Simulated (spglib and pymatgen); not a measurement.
The cell below is in an arbitrary setting: basis, origin, orientation and order of atoms are not standard.

```yaml
crystal:
  lattice:
    - [4.46647, 9.38706, 1.81249]
    - [7.23577, 1.42331, -4.54133]
    - [4.39392, 18.35152, -3.76376]
  atoms:
    - { symbol: Bi, position: [0.34720, 0.73228, 0.58132] }
    - { symbol: Bi, position: [0.52180, 0.22678, 0.66212] }
    - { symbol: Bi, position: [0.05180, 0.87888, 0.89712] }
    - { symbol: Bi, position: [0.94120, 0.32478, 0.79332] }
    - { symbol: Bi, position: [0.53060, 0.61168, 0.32802] }
    - { symbol: Bi, position: [0.94120, 0.00658, 0.11152] }
    - { symbol: Bi, position: [0.83660, 0.45738, 0.00472] }
    - { symbol: Bi, position: [0.34720, 0.39608, 0.91752] }
    - { symbol: Bi, position: [0.15780, 0.20948, 0.51112] }
    - { symbol: Bi, position: [0.36520, 0.11618, 0.24042] }
    - { symbol: Bi, position: [0.15780, 0.54348, 0.17712] }
    - { symbol: Bi, position: [0.72020, 0.79618, 0.73202] }
    - { symbol: Bi, position: [0.53060, 0.95228, 0.98742] }
    - { symbol: Bi, position: [0.72020, 0.13438, 0.39382] }
    - { symbol: O, position: [0.53580, 0.68278, 0.65512] }
    - { symbol: O, position: [0.09740, 0.66578, 0.62922] }
    - { symbol: O, position: [0.79340, 0.17138, 0.78162] }
    - { symbol: O, position: [0.43300, 0.33788, 0.46262] }
    - { symbol: O, position: [0.30100, 0.96238, 0.85172] }
    - { symbol: O, position: [0.93340, 0.05108, 0.57712] }
    - { symbol: O, position: [0.44060, 0.49318, 0.95852] }
    - { symbol: O, position: [0.57600, 0.37198, 0.05742] }
    - { symbol: O, position: [0.57600, 0.21678, 0.21262] }
    - { symbol: O, position: [0.43300, 0.85008, 0.95042] }
    - { symbol: O, position: [0.93340, 0.29268, 0.33552] }
    - { symbol: O, position: [0.01720, 0.63398, 0.48502] }
    - { symbol: O, position: [0.01720, 0.77518, 0.34382] }
    - { symbol: O, position: [0.89800, 0.47048, 0.47402] }
    - { symbol: O, position: [0.79340, 0.68198, 0.27102] }
    - { symbol: O, position: [0.93660, 0.79068, 0.83352] }
    - { symbol: O, position: [0.30100, 0.12078, 0.69332] }
    - { symbol: O, position: [0.93660, 0.54828, 0.07592] }
    - { symbol: O, position: [0.19140, 0.27518, 0.90532] }
    - { symbol: O, position: [0.68520, 0.06748, 0.00162] }
    - { symbol: O, position: [0.09740, 0.17558, 0.11942] }
    - { symbol: O, position: [0.68520, 0.90988, 0.15922] }
    - { symbol: O, position: [0.44060, 0.00478, 0.44692] }
    - { symbol: O, position: [0.19140, 0.43118, 0.74932] }
    - { symbol: S, position: [0.86880, 0.64208, 0.48862] }
```

Task: Find the space group, the conventional cell and the occupied Wyckoff positions.

Result: Monoclinic, point group m, Pearson symbol mS78; the primitive cell holds 39 atoms. Sites, in one of the equivalent choices of origin:

Space group Cm (No. 8); a = 12.2540 Å, b = 17.1827 Å, c = 8.6606 Å, α = 90.00°, β = 134.89°, γ = 90.00°

| atom | site | symmetry | x | y | z |
|---|---|---|---|---|---|
| Bi | 2a | m | 0.2146 | 0.0000 | 0.7676 |
| Bi | 4b | 1 | 0.2973 | 0.1703 | 0.1845 |
| Bi | 4b | 1 | 0.3921 | 0.3309 | 0.5960 |
| Bi | 2a | m | 0.4503 | 0.0000 | 0.6621 |
| Bi | 4b | 1 | 0.0026 | 0.3409 | 0.0061 |
| Bi | 2a | m | 0.0579 | 0.5000 | 0.3482 |
| Bi | 4b | 1 | 0.1109 | 0.1670 | 0.4036 |
| Bi | 4b | 1 | 0.2056 | 0.3319 | 0.8106 |
| Bi | 2a | m | 0.2929 | 0.5000 | 0.2353 |
| S | 2a | m | 0.4664 | 0.5000 | 0.9935 |
| O | 4b | 1 | 0.2523 | 0.2442 | 0.6725 |
| O | 4b | 1 | 0.3200 | 0.0776 | 0.6948 |
| O | 4b | 1 | 0.3746 | 0.0788 | 0.0551 |
| O | 4b | 1 | 0.4287 | 0.2447 | 0.1712 |
| O | 4b | 1 | 0.0003 | 0.3788 | 0.5000 |
| O | 4b | 1 | 0.4987 | 0.3792 | 0.4960 |
| O | 4b | 1 | 0.0406 | 0.0706 | 0.0052 |
| O | 4b | 1 | 0.0807 | 0.2549 | 0.8292 |
| O | 4b | 1 | 0.1277 | 0.4220 | 0.9437 |
| O | 4b | 1 | 0.1825 | 0.4208 | 0.3101 |
| O | 4b | 1 | 0.2485 | 0.2561 | 0.3237 |
| O | 2a | m | 0.2999 | 0.5000 | 0.7863 |
| O | 2a | m | 0.4810 | 0.5000 | 0.1797 |

Structure: Materials Project mp-759924, relaxed with DFT. By spglib and pymatgen, symprec 0.01 Å.
